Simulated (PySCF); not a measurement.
Gas-phase reaction: Si2O2 + F2 = SiO2 + SiF2

Energies from PySCF, thermal terms from the rigid-rotor harmonic-oscillator model, ideal gas at 1 bar. † marks an energy on the PBE0/def2-TZVP geometry and frequencies; other levels use their own. All species are closed-shell singlets. Si2O2: computed as isolated molecules; such fragments, hydroxides, amides, oligomers or adducts are transient or little studied in the gas.

ωB97M-V/def2-TZVP† gives ΔH°(298 K) = -466 kJ.

### Question
What do PBE/def2-TZVP†, r2SCAN/def2-TZVP†, PBE/def2-SVP give?

### Answer
PBE/def2-TZVP†: -476 kJ; r2SCAN/def2-TZVP†: -496 kJ; PBE/def2-SVP: -444 kJ. For scale, ΔH°(298 K) is -466 kJ at this level, -467 kJ at ωB97X-V/def2-TZVP†, and runs from -688 to -436 kJ over the 20 levels computed.
